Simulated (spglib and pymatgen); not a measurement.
**KCdCl₃ in Pnma**

Space group Pnma (No. 62); a = 8.851 Å, b = 4.014 Å, c = 14.611 Å, α = β = γ = 90.00°

| atom | site | symmetry | x | y | z |
|---|---|---|---|---|---|
| K | 4c | .m. | 0.4284 | 0.2500 | 0.1779 |
| Cd | 4c | .m. | 0.1717 | 0.2500 | 0.9454 |
| Cl | 4c | .m. | 0.0205 | 0.2500 | 0.1030 |
| Cl | 4c | .m. | 0.1644 | 0.2500 | 0.5110 |
| Cl | 4c | .m. | 0.2076 | 0.7500 | 0.2888 |

Q: List all atoms of the conventional cell.

A: 20 atoms, in fractional coordinates:

| atom | x | y | z |
|---|---|---|---|
| K | 0.0716 | 0.7500 | 0.6779 |
| K | 0.4284 | 0.2500 | 0.1779 |
| K | 0.5716 | 0.7500 | 0.8221 |
| K | 0.9284 | 0.2500 | 0.3221 |
| Cd | 0.1717 | 0.2500 | 0.9454 |
| Cd | 0.3283 | 0.7500 | 0.4454 |
| Cd | 0.6717 | 0.2500 | 0.5546 |
| Cd | 0.8283 | 0.7500 | 0.0546 |
| Cl | 0.0205 | 0.2500 | 0.1030 |
| Cl | 0.4795 | 0.7500 | 0.6030 |
| Cl | 0.5205 | 0.2500 | 0.3970 |
| Cl | 0.9795 | 0.7500 | 0.8970 |
| Cl | 0.1644 | 0.2500 | 0.5110 |
| Cl | 0.3356 | 0.7500 | 0.0110 |
| Cl | 0.6644 | 0.2500 | 0.9890 |
| Cl | 0.8356 | 0.7500 | 0.4890 |
| Cl | 0.2076 | 0.7500 | 0.2888 |
| Cl | 0.2924 | 0.2500 | 0.7888 |
| Cl | 0.7076 | 0.7500 | 0.2112 |
| Cl | 0.7924 | 0.2500 | 0.7112 |

Structure: Materials Project mp-23442, relaxed with DFT. By spglib and pymatgen, symprec 0.01 Å.
